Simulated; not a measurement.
## SrTlBrF2 (perovskite-derived) (P4/mmm): converging the G0W0 gap

Aim: see how the G0W0 gap of SrTlBrF2 (perovskite-derived) (P4/mmm) on PBE moves with empty bands and screening cutoff, and what each rung costs.

Calculated with an electronic-structure code; G0W0 on PBE, plane waves, PAW.

## 1. The structure

Symmetry: P4/mmm, No. 123, tetragonal system. The conventional cell has a = 4.764 Å, b = 4.764 Å, c = 6.250 Å, α = 90.00°, β = 90.00°, γ = 90.00°. Tl has 4 Br at 3.37 Å nearest. Nearest to Sr lie 4 F at 2.38 Å and 2 Br at 3.13 Å. Nearest to F lie 2 Sr at 2.38 Å. Br has 2 Sr at 3.13 Å and 4 Tl at 3.37 Å nearest. It derives from SrTlF3. Farther neighbours and most contacts between anions are not listed.

The structure was relaxed with PBE-D3(BJ). The runs that relaxed it are not among those shown. Spin-orbit coupling is left out unless a step names it. The default PAW set here is soft_2. Its files were made with PBE.

## 2. 107 empty bands, screening to 48 eV

G0W0 replaces the xc potential by the self-energy, built once from these orbitals. Only a window of levels is corrected, while the sums run over the empty bands that the input names.

input.yaml reads:

```yaml
crystal:
  lattice:
    - [4.7637587583, 0.0, 0.0]
    - [0.0, 4.7637587583, 0.0]
    - [0.0, 0.0, 6.2503945556]
  atoms:
    - { symbol: Tl, position: [0.0, 0.0, 0.0] }
    - { symbol: Sr, position: [0.5, 0.5, 0.5] }
    - { symbol: F, position: [0.0, 0.5, 0.5] }
    - { symbol: Br, position: [0.5, 0.5, 0.0] }
    - { symbol: F, position: [0.5, 0.0, 0.5] }
kpoints:
  mp_grid: { grid: [4, 4, 2] }
hamiltonian:
  xc: pbe
scf:
  occupations: { method: fixed }
gw:
  n_empty_bands: 107
  ecut_chi: 48
  qp_bands: [v2, c2]
  qp_kpoints: band_edges
  screening: { model: contour_deformation }
```

Launch:

```
> dft run input.yaml --threads 4 --pin off --max-ram 17510MiB --backend cpu --events-out ev --progress --plain --runs-dir out
```

Numbers of over 12 decimals in the logs are rounded to 6 here.

The program printed:

```text
Engine: dft, aarch64-unknown-linux-gnu
Pseudopotentials: kind: paw
Pseudopotential: Tl, paw, valence charge 13, recommended cutoff 420 eV (normal), Tl.paw
Pseudopotential: Sr, paw, valence charge 10, recommended cutoff 420 eV (normal), Sr.paw
Pseudopotential: F, paw, valence charge 7, recommended cutoff 420 eV (normal), F.paw
Pseudopotential: Br, paw, valence charge 7, recommended cutoff 420 eV (normal), Br.paw
Functional definition: PBE
  parameter kappa = 0.804
  parameter beta = 0.066725
  exchange = pbe_x(kappa = kappa, mu = beta*pi^2/3)
  correlation = pbe_c(beta = beta)
Crystal: 5 atoms, lattice volume = 141.843 Å³
Basis set: ecut = 420 eV, 2789 PW (Γ)
Bands: 27, of which v1, the nominal top of the filled ones, is band 22 counted from 1 (21 counted from 0)
Symmetry: 16 space group operations
Space group: P4/mmm (ITA 123), of the structure as read, at distance tolerance 5.2e-5 Å
k-points: 12 of 32
Non-local potential: Tl, projectors of the file, l = 0: 2, l = 1: 2, l = 2: 2, l = 3: 1
Non-local potential: Sr, projectors of the file, l = 0: 3, l = 1: 2, l = 2: 2
Non-local potential: F, projectors of the file, l = 0: 2, l = 1: 2, l = 2: 1
Non-local potential: Br, projectors of the file, l = 0: 2, l = 1: 2, l = 2: 2
PAW form: soft (Blöchl's): semilocal exchange-correlation on the pseudo side does not see the compensation charge
PAW one-centre angular grid: Tl, 590 points (default); XC on 64 Gauss nodes
PAW one-centre angular grid: Sr, 110 points (default); XC on 64 Gauss nodes
PAW one-centre angular grid: F, 110 points (default); XC on 64 Gauss nodes
PAW one-centre angular grid: Br, 110 points (default); XC on 64 Gauss nodes
Initial density: superposition of atomic densities (neutral atoms: chi_scale 0, normalization atom), corrected by the library's trained network
Initial wavefunctions: pseudopotential atomic-orbital guess
Functional: x = pbe(κ = 0.804, μ = 0.219515), c = pbe(β = 0.066725)
SCF iter   1: F=—  HF=-19395.251104 eV  |F-HF|=—  |Δ(HF+E_count)|=         —  Δρ=1.50e-3  dr2=5.64e-3  ethr=1.77e-3  ⟨swp⟩=5.0  Hψ=1499  notcnv=0  defer=26
preconditioner: auto → Resta (q_TF=auto, 2.245 Å⁻¹)  ε∞=3.3  [insulator: Δε(μ)=3.273 eV  Ē_g=13.419 eV  n_scr=28 (ndim 8)  ℏωp=20.2 eV  f_vac=0.106  ε∞_Penn≈3.3]
SCF iter   2: F=—  HF=-19395.250662 eV  |F-HF|=—  |Δ(HF+E_count)|=   4.42e-4  Δρ=9.76e-4  dr2=1.40e-3  ethr=1.28e-5  ⟨swp⟩=2.7  Hψ=663  notcnv=0  defer=34
SCF iter   3: F=—  HF=-19395.250456 eV  |F-HF|=—  |Δ(HF+E_count)|=   2.06e-4  Δρ=3.43e-4  dr2=5.82e-4  ethr=3.19e-6  ⟨swp⟩=2.1  Hψ=491  notcnv=0  defer=33
SCF iter   4: F=—  HF=-19395.250304 eV  |F-HF|=—  |Δ(HF+E_count)|=   1.53e-4  Δρ=9.99e-5  dr2=3.25e-5  ethr=1.32e-6  ⟨swp⟩=2.1  Hψ=464  notcnv=0  defer=34
SCF iter   5: F=—  HF=-19395.250302 eV  |F-HF|=—  |Δ(HF+E_count)|=   1.33e-6  Δρ=3.33e-5  dr2=1.90e-6  ethr=7.39e-8  ⟨swp⟩=2.0  Hψ=532  notcnv=0  defer=25
SCF iter   6: F=-19395.250304 eV  HF=-19395.250304 eV  |F-HF|=9.55e-8  |Δ(HF+E_count)|=   1.63e-6  Δρ=6.57e-6  dr2=9.14e-8  ethr=2.27e-10  ⟨swp⟩=9.8  Hψ=1725  notcnv=0
SCF 1 converged in 6 iterations: F = -19395.250304 eV  dr2 = 9.14e-8
  greatest PAW one-centre occupation: 0.987 electrons in one spin orbital (limit 2), on the Sr atom at site 1 (counted from 0), in its partial waves of l = 0
NSCF: frozen V_eff on 12 k-points
G₀W₀ screening: q 1/12
[... further progress lines ...]
SCF converged after 6 iterations
Free energy (F): -19395.250304 eV
Harris-Foulkes:  -19395.250304 eV  (|F-HF|=9.55e-8)
Internal energy: -19395.250304 eV  (E = F + TS)
E sigma→0 (E₀):  -19395.250304 eV
Fermi energy:    2.218540 eV
--- Per-component energies (eV) ---
  E_band       = -279.901501
  E_kinetic    = 1123.267640
  E_local      = -3540.492320  (includes V_loc(G=0)·N_el)
  E_nonlocal   = 737.107683
  E_hartree    = 1233.373280
  E_xc         = -829.847790
  E_vxc        = -613.730319  (∫ρ·V_xc dr)
  E_paw        = -15503.686588  (= ΣΔE_a)
  E_vpaw       = -452.808300  (= ΣTr[D̂ρ^β])
  E_aug_tail   = 0.004142  (compensation charges beyond the density's cutoff)
  E_ewald      = -2614.976350
  E_smearing   = -0.000000  (= −TS)
  E_closure    = 0.000000  (closes the sum)
  Σ components = -19395.250304   (vs F -19395.250304, Δ=0.00e0)
--- Band table (eV; the first three rows and the last of 12) ---
  k-point 0: bands = [... 18 lower, 1.1921, 1.3381, 1.3381, 1.3690, 6.9539, 8.3525, 8.6358, 8.6358, ... 1 higher]
  k-point 1: bands = [... 18 lower, 1.1368, 1.1368, 1.3359, 1.3359, 6.0806, 8.5508, 8.5508, 9.8021, ... 1 higher]
  k-point 2: bands = [... 18 lower, 1.1711, 1.3235, 1.3310, 1.5174, 6.6316, 6.7111, 7.7037, 8.8384, ... 1 higher]
  k-point 11: bands = [... 18 lower, 0.5886, 1.1734, 1.1734, 1.5357, 6.8917, 8.2013, 8.2013, 9.7523, ... 1 higher]
--- G₀W₀: contour deformation, 5 samples at zero and on the imaginary axis and 1 off it, 32 q-points, 107 empty bands' worth ---
  eigenvalues of the whole cell's RPA ε∞ on this k-mesh (on a slab, of 1 + 4πα/V) = 2.4703, 3.2835, 3.2835; static W/v taken at q = 0 is 0.347492
  gw.qp_kpoints: band_edges: 12 of 12 stored k-points solved, in 2 passes; an edge of the gap read off the rows below is read off those points alone
  `?` marks the rows in doubt; gw_qp.tsv's column doubts and the gw_qp event give each row's grounds
    ik  band        ε_KS         Σx   Σc(E_QP)       V_xc       Z   E_QP_lin       E_QP  E_QP is
     0    21      1.3381   -31.2518     5.8432   -23.6360  0.7450    -0.5196    -0.4345  root
     0    22      1.3690   -25.3139     4.3694   -19.5091  0.7560    -0.1163    -0.0664  root
     0    23      6.9539    -6.7958    -2.9234   -10.7965  0.8104     8.0539     8.0312  root
     0    24      8.3525    -5.2873    -3.4062    -9.6234  0.8352     9.2957     9.2825  root
     1    21      1.3359   -31.2826     5.8757   -23.6221  0.7441    -0.5360    -0.4488  root
     1    22      1.3359   -31.2826     5.8757   -23.6221  0.7441    -0.5360    -0.4488  root
     1    23      6.0806    -5.4524    -2.8425    -9.1689  0.8284     6.9663     6.9546  root
     1    24      8.5508    -7.2377    -3.3997   -11.8056  0.7857     9.7591     9.7190  root
     2    21      1.3310   -25.1607     4.3464   -19.3775  0.7560    -0.1561    -0.1058  root
     2    22      1.5174   -18.6029     2.2512   -15.4122  0.7815     0.5614     0.5778  root
     2    23      6.6316    -6.4591    -2.8606   -10.3286  0.8169     7.6581     7.6404  root
     2    24      6.7111    -6.6657    -2.9600   -10.5241  0.8194     7.6223     7.6094  root
     3    21      1.3051   -31.3157     5.8236   -23.7202  0.7463    -0.5512    -0.4668  root
     3    22      1.5883   -20.5003     2.7259   -16.7224  0.7760     0.5146     0.5363  root
     3    23      6.1058    -5.6156    -2.8091    -9.2986  0.8266     6.9914     6.9796  root
     3    24      6.9073    -7.0724    -2.9334   -10.9523  0.8145     7.8689     7.8538  root
     4    21      1.3530   -27.3127     4.7373   -21.0851  0.7557    -0.1909    -0.1372  root
     4    22      2.2185   -19.2352     1.9044   -16.4912  0.7932     1.3681     1.3790  root
     4    23      5.4860    -5.8729    -2.7756    -9.4119  0.8306     6.2568     6.2494  root
     4    24      6.3808    -6.3111    -2.7986   -10.0669  0.8205     7.3528     7.3380  root
     5    21      1.2854   -31.3428     5.7892   -23.7884  0.7479    -0.5628    -0.4799  root
     5    22      2.2075   -19.2289     1.9430   -16.4433  0.7924     1.3538     1.3649  root
     5    23      5.7498    -6.7453    -2.6915   -10.2532  0.8254     6.5750     6.5662  root
     5    24      6.0960    -5.6333    -2.7860    -9.2833  0.8258     6.9715     6.9600  root
     6    21      1.3652   -30.5092     5.9370   -22.7188  0.7369    -0.5907    -0.4883  root ?
[...]
7    21      1.3589   -30.5924     5.9634   -22.7667  0.7366    -0.6071    -0.5034  root ?
[...]
9    21      1.4179   -30.7031     5.9585   -22.8881  0.7373    -0.5405    -0.4386  root ?
[...]
10    21      1.0508   -19.6004     2.9364   -15.5714  0.7726    -0.0672    -0.0417  root
    10    22      1.5361   -31.0706     5.9800   -23.2470  0.7381    -0.4056    -0.3076  root
    10    23      6.8574    -4.9531    -3.0753    -9.0454  0.8176     7.8941     7.8744  root
    10    24      8.0286    -8.0918    -3.1320   -12.3235  0.7940     9.1570     9.1283  root
    11    21      1.1734   -27.7069     5.1686   -20.8882  0.7428    -0.5528    -0.4766  root
    11    22      1.5357   -31.0679     5.9779   -23.2460  0.7381    -0.4063    -0.3082  root
    11    23      6.8917    -6.6268    -2.8698   -10.5367  0.8129     7.9523     7.9318  root
    11    24      8.2013    -8.6030    -3.1595   -12.9136  0.7883     9.3865     9.3525  root
```

Run time: 14 s. Hardware: 4 threads of Arm Neoverse V2, shared host; peak memory 0.56 GiB; 51 s of CPU time.

Reading the cycles: dr2 is the Hartree energy of the density residual (eV), the measure of convergence; HF is the Harris–Foulkes estimate of the energy, which meets the free energy F at convergence.

This step gave:

```yaml
bands_summed: 129
rpa_eps_infinity_on_this_mesh_eigenvalues: 2.470, 3.283, 3.283
plane_waves_in_the_screening_matrix: 107
q_points_in_the_mesh: 32
g0w0_gap_on_the_mesh: 4.870 eV
k_of_the_valence_top: 0, -0.5, 0
k_of_the_conduction_bottom: 0, -0.5, 0
starting_gap_on_the_mesh: 3.268 eV
z_at_the_valence_top: 0.7932
z_at_the_conduction_bottom: 0.8306
least_direct_g0w0_gap_on_the_computed_points: 4.870 eV
```

The gap on the mesh goes from 3.27 eV to 4.87 eV, a correction of +1.60 eV. Between the two edge states, bare exchange in place of the xc potential would open the gap by 6.28 eV, and correlation takes back 4.68 eV.

## 3. 423 empty bands, screening to 120 eV

Bands and screening cutoff are moved together, since each hides the error of the other.

input.yaml: that of step 2 with these lines changed.

```diff
@@ -18,4 +18,4 @@
 gw:
-  n_empty_bands: 107
-  ecut_chi: 48
+  n_empty_bands: 423
+  ecut_chi: 120.0
   qp_bands: [v2, c2]
```

The program printed:

```text
[...]
Crystal: 5 atoms, lattice volume = 141.843 Å³
Basis set: ecut = 420 eV, 2789 PW (Γ)
Bands: 27, of which v1, the nominal top of the filled ones, is band 22 counted from 1 (21 counted from 0)
[... 1 set-up line left out ...]
[...]
k-points: 12 of 32
[...]
SCF iter   1: F=—  HF=-19395.251104 eV  |F-HF|=—  |Δ(HF+E_count)|=         —  Δρ=1.50e-3  dr2=5.64e-3  ethr=1.77e-3  ⟨swp⟩=5.0  Hψ=1499  notcnv=0  defer=26
[...]
SCF iter   6: F=-19395.250304 eV  HF=-19395.250304 eV  |F-HF|=9.55e-8  |Δ(HF+E_count)|=   1.63e-6  Δρ=6.57e-6  dr2=9.14e-8  ethr=2.27e-10  ⟨swp⟩=9.8  Hψ=1725  notcnv=0
SCF 1 converged in 6 iterations: F = -19395.250304 eV  dr2 = 9.14e-8
[...]
NSCF: frozen V_eff on 12 k-points
G₀W₀ screening: q 1/12
[... further progress lines ...]
SCF converged after 6 iterations
Free energy (F): -19395.250304 eV
[...]
Internal energy: -19395.250304 eV  (E = F + TS)
E sigma→0 (E₀):  -19395.250304 eV
Fermi energy:    2.218540 eV
[...]
--- Band table (eV; the first three rows and the last of 12) ---
  k-point 0: bands = [... 18 lower, 1.1921, 1.3381, 1.3381, 1.3690, 6.9539, 8.3525, 8.6358, 8.6358, ... 1 higher]
  k-point 1: bands = [... 18 lower, 1.1368, 1.1368, 1.3359, 1.3359, 6.0806, 8.5508, 8.5508, 9.8021, ... 1 higher]
  k-point 2: bands = [... 18 lower, 1.1711, 1.3235, 1.3310, 1.5174, 6.6316, 6.7111, 7.7037, 8.8384, ... 1 higher]
  k-point 11: bands = [... 18 lower, 0.5886, 1.1734, 1.1734, 1.5357, 6.8917, 8.2013, 8.2013, 9.7523, ... 1 higher]
[...]
bands read: the sum over 445 bands ends inside a degenerate multiplet in 3 slots, whose members it reads at an even weight; the widest, k=0: bands 445 to 446 (counted from 1) at 1/2 each
[...]
valence top: of the k-points left out ik 3 came nearest to being solved in a further pass, in band 22 (counted from 1, as in the quasiparticle table): it holds the edge there only if its correction is more favourable than any solved in that band by at least 0.630 eV; those differ by 0.366 eV
    conduction bottom: of the k-points left out ik 3 came nearest to being solved in a further pass, in band 23 (counted from 1, as in the quasiparticle table): it holds the edge there only if its correction is more favourable than any solved in that band by at least 0.620 eV; those differ by 0.282 eV
[...]
0    21      1.3381   -31.2518     5.9302   -23.6360  0.7363    -0.4207    -0.3475  root
     0    22      1.3690   -25.3139     4.2512   -19.5091  0.7463    -0.2439    -0.1846  root
     0    23      6.9539    -6.7958    -3.1784   -10.7965  0.8078     7.7887     7.7761  root
     0    24      8.3525    -5.2873    -3.6113    -9.6234  0.8334     9.0851     9.0774  root
     1    21      1.3359   -31.2826     5.9711   -23.6221  0.7352    -0.4276    -0.3534  root
     1    22      1.3359   -31.2826     5.9711   -23.6221  0.7352    -0.4276    -0.3534  root
     1    23      6.0806    -5.4524    -3.0742    -9.1689  0.8267     6.7289     6.7229  root
     1    24      8.5508    -7.2377    -3.7477   -11.8056  0.7839     9.3888     9.3709  root
[...]
11    21      1.1734   -27.7069     5.2122   -20.8882  0.7318    -0.5045    -0.4331  root
    11    22      1.5357   -31.0679     6.1420   -23.2460  0.7271    -0.2216    -0.1441  root
    11    23      6.8917    -6.6268    -3.0870   -10.5367  0.8105     7.7268     7.7146  root
    11    24      8.2013    -8.6030    -3.5218   -12.9136  0.7852     9.0047     8.9901  root
```

It took 1.9 min on 4 threads; peak memory 1.7 GiB.

Numbers from this step:

| Item | Value |
| --- | --- |
| bands summed | 445 |
| RPA ε∞ on this mesh (eigenvalues) | 2.468, 3.273, 3.273 |
| plane waves in the screening matrix | 407 |
| q-points in the mesh | 32 |
| G0W0 gap on the mesh | 5.132 eV |
| k of the valence top | 0, -0.5, 0 |
| k of the conduction bottom | 0, -0.5, 0 |
| starting gap on the mesh | 3.268 eV |
| Z at the valence top | 0.7860 |
| Z at the conduction bottom | 0.8295 |
| least direct G0W0 gap on the computed points | 5.132 eV |

Against the run with 4×4×2 mesh, 107 empty bands, screening to 48 eV, the gap moves by +0.26 eV.

## 4. Side by side

Times are wall times on 4 threads of Arm Neoverse V2, shared host, good to a factor of about two.

```tsv
mesh	files	frequency	bands summed	cutoff (eV)	start (eV)	G0W0 (eV)	time	host memory (GiB)
4×4×2	default PAW	contour deformation	129	48	3.268	4.870	14 s	0.56
4×4×2	default PAW	contour deformation	445	120	3.268	5.132	1.9 min	1.7
```

How the two edges are built up, in eV (the quasiparticle level is the starting level plus Σx plus Σc less Vxc):

```tsv
run	edge	start	Σx	Σc	Vxc	Z	QP
129 bands	valence top	2.22	-19.24	1.90	-16.49	0.79	1.38
129 bands	conduction bottom	5.49	-5.87	-2.78	-9.41	0.83	6.25
445 bands	valence top	2.22	-19.24	1.42	-16.49	0.79	0.90
445 bands	conduction bottom	5.49	-5.87	-3.00	-9.41	0.83	6.03
```

## 5. What came out

| Quantity | Value |
| --- | --- |
| 129 bands, 48 eV | 4.870 eV |
| 445 bands, 120 eV | 5.132 eV |
| estimated limit in bands and cutoff | 5.24 eV |
| mesh and start | 4×4×2, PBE |

**Reading.** A line in one over the bands through the two rungs gives 5.24 eV, +0.11 eV from the top rung; with two points alone it is an unchecked estimate. The rungs stand 0.37 eV (129 bands) and 0.11 eV (445 bands) from it. From 129 to 445 bands the gap moves by +0.26 eV while the time grows 8.1-fold. Σc changes by −0.48 eV at the valence top and −0.22 eV at the conduction bottom, so the valence edge carries most of the change. The 4×4×2 mesh is coarse for this cell (its supercell is 13 Å along the shortest edge). The RPA ε∞ on it, from the PBE start, is 2.47 and 3.27; such meshes misread the long-range screening, most where the gap is narrow. Where an edge is built on 6p states of lead, bismuth or thallium, scalar-relativistic gaps usually stand too wide, by a few tenths to over one eV. The many-body steps are scalar-relativistic: spin-orbit coupling is not in them.

[Paths, hosts, dates, memory and timing lines, banners, echoed tables and standing remarks are left out of the program output.]

[Logs are printed without paths, hosts, clocks, repeated set-up lines and the standing remarks that a program may print on its own settings, such as how far it seeks lower states.]

[Runs of the session that timed out or met a known fault of the program may be left out.]

[Cells called generated may have been cut or substituted from an entry of the Crystallography Open Database or the Materials Project.]

[Hosts, paths, dates, database ids (printed as entryN), source tags and the programs' standing remarks are cut or masked in the printed files.]
